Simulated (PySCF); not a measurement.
All values below come from PBE-D3(BJ)/def2-TZVP // PBE0-D3(BJ)/def2-SVP (PySCF). All species are isolated molecules in the gas phase. One relaxed conformer stands for a flexible species; it need not be the lowest. 

Reference species (SMILES): `C[O][Ge]([Br])([Br])[Br]` (C–O–Ge–Br torsion 60°) (neutral, multiplicity 1).

* **LUMO**: -3.13 eV
* **HOMO**: -7.16 eV

Changed species: `[Br][Ge]([O]C)([O]C)[O]C` (3 of 4 Br replaced by OCH3; the reference has 1 of 4 Br replaced by OCH3).

**Question.** Predict the effect on the LUMO and HOMO.

**Answer.** the LUMO rises by 1.52 eV, to -1.61 eV; the HOMO rises by 0.39 eV, to -6.77 eV.
